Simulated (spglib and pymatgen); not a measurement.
**TbHO2 in P2₁/m**

Space group P2₁/m (No. 11); a = 4.3076 Å, b = 3.6589 Å, c = 5.9957 Å, α = γ = 90.00°, β = 109.03°

```tsv
atom	site	symmetry	x	y	z
Tb	2e	m	0.1662	0.2500	0.8104
H	2e	m	0.5172	0.2500	0.4200
O	2e	m	0.2654	0.7500	0.0491
O	2e	m	0.7482	0.2500	0.4382
```

**Question.** Generate every atomic position in the conventional cell.

**Answer.** 8 atoms, in fractional coordinates:

```json
[
 {"atom": "Tb", "x": "0.1662", "y": "0.2500", "z": "0.8104"},
 {"atom": "Tb", "x": "0.8338", "y": "0.7500", "z": "0.1896"},
 {"atom": "H", "x": "0.4828", "y": "0.7500", "z": "0.5800"},
 {"atom": "H", "x": "0.5172", "y": "0.2500", "z": "0.4200"},
 {"atom": "O", "x": "0.2654", "y": "0.7500", "z": "0.0491"},
 {"atom": "O", "x": "0.7346", "y": "0.2500", "z": "0.9509"},
 {"atom": "O", "x": "0.2518", "y": "0.7500", "z": "0.5618"},
 {"atom": "O", "x": "0.7482", "y": "0.2500", "z": "0.4382"}
]
```

Coordinates from mp-1079758 of the Materials Project (computed, not measured). Worked out with spglib and pymatgen to 0.01 Å.
